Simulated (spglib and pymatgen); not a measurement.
# VPO$_{5}$ in Pnma

Space group Pnma (No. 62); a = 7.578 Å, b = 6.163 Å, c = 7.072 Å, α = 90.00°, β = 90.00°, γ = 90.00°

```
atom  site  symmetry       x       y       z
----  ----  --------  ------  ------  ------
V       4c       .m.  0.1708  0.2500  0.7658
P       4c       .m.  0.3802  0.2500  0.3801
O       4c       .m.  0.0492  0.2500  0.0030
O       8d         1  0.3745  0.0510  0.2527
O       4c       .m.  0.1307  0.7500  0.3418
O       4c       .m.  0.2159  0.2500  0.5096
```

The cell is strained by +2 % along [111]; perpendicular directions and fractional coordinates are kept.

**Question.** Which space group has the crystal after this change?

**Answer.** Triclinic, point group -1 (order 2, from 8), Pearson symbol aP28. Sites in one of the equivalent settings:

Space group P-1 (No. 2); a = 6.1956 Å, b = 7.1209 Å, c = 7.6383 Å, α = 89.16°, β = 89.27°, γ = 89.31°

| atom | site | symmetry | x | y | z |
|---|---|---|---|---|---|
| V | 2i | 1 | 0.7500 | 0.2658 | 0.3292 |
| V | 2i | 1 | 0.2500 | 0.7658 | 0.1708 |
| P | 2i | 1 | 0.2500 | 0.3801 | 0.3802 |
| P | 2i | 1 | 0.2500 | 0.1199 | 0.8802 |
| O | 2i | 1 | 0.2500 | 0.4970 | 0.5492 |
| O | 2i | 1 | 0.2500 | 0.0030 | 0.0492 |
| O | 2i | 1 | 0.4490 | 0.2527 | 0.3745 |
| O | 2i | 1 | 0.5510 | 0.7527 | 0.1255 |
| O | 2i | 1 | 0.0510 | 0.2473 | 0.8745 |
| O | 2i | 1 | 0.0510 | 0.2527 | 0.3745 |
| O | 2i | 1 | 0.2500 | 0.8418 | 0.3693 |
| O | 2i | 1 | 0.7500 | 0.3418 | 0.1307 |
| O | 2i | 1 | 0.7500 | 0.0096 | 0.2841 |
| O | 2i | 1 | 0.2500 | 0.5096 | 0.2159 |

The structure is the DFT-relaxed one (GGA, GGA+U or r2SCAN) of Materials Project entry mp-25265. By spglib and pymatgen, symprec 0.01 Å.
